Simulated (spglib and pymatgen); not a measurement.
Space group Pm (No. 6); a = 4.977 Å, b = 3.697 Å, c = 9.957 Å, α = γ = 90.00°, β = 96.14°

| atom | site | symmetry | x | y | z |
|---|---|---|---|---|---|
| Al | 1b | m | 0.2792 | 0.5000 | 0.3592 |
| Al | 1b | m | 0.2795 | 0.5000 | 0.8612 |
| Al | 1b | m | 0.7200 | 0.5000 | 0.1399 |
| Ga | 1b | m | 0.7190 | 0.5000 | 0.6408 |
| Ga | 1a | m | 0.0006 | 0.0000 | 0.9998 |
| Ga | 1a | m | 0.0032 | 0.0000 | 0.4983 |
| Ni | 1b | m | 0.7737 | 0.5000 | 0.3863 |
| Ni | 1b | m | 0.7737 | 0.5000 | 0.8877 |
| Ni | 1b | m | 0.2265 | 0.5000 | 0.1131 |
| Ni | 1b | m | 0.2259 | 0.5000 | 0.6131 |
| Ni | 1a | m | 0.9987 | 0.0000 | 0.2491 |
| Ni | 1a | m | 0.0005 | 0.0000 | 0.7498 |
| Ni | 1a | m | 0.5010 | 0.0000 | 0.0006 |
| Ni | 1a | m | 0.5014 | 0.0000 | 0.4998 |
| Ni | 1a | m | 0.4992 | 0.0000 | 0.2501 |
| Ni | 1a | m | 0.4979 | 0.0000 | 0.7513 |

How many optical modes are there at Γ, of which symmetry, and which show in IR and Raman spectra?

Point group m, 16 atoms in the primitive cell, 48 modes. Γ = 32A' + 16A''. Acoustic: 2A' + A''. IR active: 30A' + 15A''. Raman active: 30A' + 15A''. Silent: none. (Labels as in phonopy's character tables, standard setting.)

Coordinates from mp-1228603 of the Materials Project (computed, not measured). By spglib and pymatgen, symprec 0.01 Å.
